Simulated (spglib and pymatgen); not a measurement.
Simulated powder pattern, Co Kα, λ = 1.79026 Å (kinematic, ideal powder, no thermal factors, no anomalous dispersion; the 14 strongest lines at most, above 1 %, up to 2θ = 90°):

```json
[
 {"2θ (°)": "16.85", "I/Imax (%)": "14"},
 {"2θ (°)": "23.92", "I/Imax (%)": "3.4"},
 {"2θ (°)": "29.41", "I/Imax (%)": "7.8"},
 {"2θ (°)": "34.09", "I/Imax (%)": "100"},
 {"2θ (°)": "38.26", "I/Imax (%)": "3.9"},
 {"2θ (°)": "45.63", "I/Imax (%)": "4.9"},
 {"2θ (°)": "48.98", "I/Imax (%)": "28"},
 {"2θ (°)": "52.16", "I/Imax (%)": "2.6"},
 {"2θ (°)": "61.02", "I/Imax (%)": "41"},
 {"2θ (°)": "63.79", "I/Imax (%)": "2.9"},
 {"2θ (°)": "69.16", "I/Imax (%)": "1.6"},
 {"2θ (°)": "71.78", "I/Imax (%)": "18"},
 {"2θ (°)": "79.40", "I/Imax (%)": "1.7"},
 {"2θ (°)": "81.90", "I/Imax (%)": "19"}
]
```

Q: Which structure gives this pattern?
(A) Ba2Mg(BO2)6, R-3, hexagonal axes (No. 148), a = b = 7.1494 Å, c = 17.0626 Å, α = β = 90.00°, γ = 120.00°
(B) Ba4Mg(BiO4)3, Im-3m (No. 229), a = b = c = 8.6380 Å, α = β = γ = 90.00°
(C) Ba3MgSb2O9, P6₃/mmc (No. 194), a = b = 5.9339 Å, c = 14.6584 Å, α = β = 90.00°, γ = 120.00°
(D) Mg2BiPO6, Cmcm (No. 63), a = 7.7766 Å, b = 11.8835 Å, c = 5.2709 Å, α = β = γ = 90.00°

A: B, Ba4Mg(BiO4)3, Im-3m (No. 229), a = b = c = 8.6380 Å, α = β = γ = 90.00°

Other candidates: Ba2Mg(BO2)6, DFT-relaxed, Materials Project mp-1019528; Ba3MgSb2O9, DFT-relaxed, Materials Project mp-16978; Mg2BiPO6, DFT-relaxed, Materials Project mp-555257.

Coordinates from mp-1147558 of the Materials Project (computed, not measured). (spglib and pymatgen; tolerance 0.01 Å.)
